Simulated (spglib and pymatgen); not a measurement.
```cif
data_Cs8F24Rb4Ru4
_chemical_formula_sum 'Cs8 Rb4 Ru4 F24'
_space_group_name_H-M_alt 'Fm-3m'
_space_group_IT_number 225
_space_group_name_Hall '-F 4 2 3'
_cell_length_a 9.44755
_cell_length_b 9.44755
_cell_length_c 9.44755
_cell_angle_alpha 90.000
_cell_angle_beta 90.000
_cell_angle_gamma 90.000
loop_
_atom_site_label
_atom_site_type_symbol
_atom_site_symmetry_multiplicity
_atom_site_Wyckoff_symbol
_atom_site_fract_x
_atom_site_fract_y
_atom_site_fract_z
_atom_site_occupancy
Cs1 Cs 8 c 0.25000 0.25000 0.25000 1
Rb1 Rb 4 b 0.50000 0.50000 0.50000 1
Ru1 Ru 4 a 0.00000 0.00000 0.00000 1
F1 F 24 e 0.00000 0.00000 0.21521 1
```

Problem. What layers does a cut along (111) meet, and what is the surface unit cell?

Solution. Surface mesh 6.680 Å × 6.680 Å, angle 120.0°, area 38.65 Å². The stacking repeats (up to a lateral shift) every 5.455 Å. Layers (atoms within 0.1 Å grouped), per mesh:

| layer | height (Å) | atoms | formal charge | gap to next (Å) |
|---|---|---|---|---|
| 1 | 0.00 | Rb | +1 | 1.36 |
| 2 | 1.36 | Cs | +1 | 0.19 |
| 3 | 1.55 | F3 | -3 | 1.17 |
| 4 | 2.73 | Ru | +3 | 1.17 |
| 5 | 3.90 | F3 | -3 | 0.19 |
| 6 | 4.09 | Cs | +1 | 1.36 |

With formal charges Cs +1, Rb +1, Ru +3, F -1: every repeat unit of whole layers carries a dipole, Tasker type III (polar); the ideal cut needs charge compensation.

Structure: Materials Project mp-1112166, relaxed with DFT. Analysis: spglib and pymatgen, 0.01 Å.
